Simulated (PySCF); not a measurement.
## A small calculation by hand: oscillator strength and radiative lifetime

BCl₂H₃O₂Si, SMILES OB(O)[SiH](Cl)Cl.

Coordinates come from a B3LYP-D3(BJ)/def2-SVP optimisation. This is a generated structure with no PubChem entry under its InChIKey; it may be hypothetical. One conformer was computed; it need not be the lowest.

TDA-B3LYP/def2-SVPD in PySCF puts the first singlet state with f over 0.02 at 6.77 eV (vertical), with the transition dipole (0.168, -0.260, -0.235) in atomic units.

Find the oscillator strength, the wavelength and the radiative lifetime that this transition would have in vacuum if emission retraced absorption.


|μ|² = 0.1510 au, so |μ| = 0.99 D. ΔE = 6.77/27.211 = 0.2488 hartree. f = (2/3) ΔE |μ|² = 0.025 (the program prints 0.025).
λ = 1239.84/6.77 = 183 nm; ν = 54604 cm⁻¹.
Einstein's coefficient A = 0.6670 ν² f s⁻¹ (ν in cm⁻¹) = 5.0e7 s⁻¹, so τ = 1/A = 20 ns. This state is S3; the lower singlets have f = 0.018, 0.004. The figure is the radiative limit of this one transition; relaxation, internal conversion, crossing to triplets and a medium change what is measured.
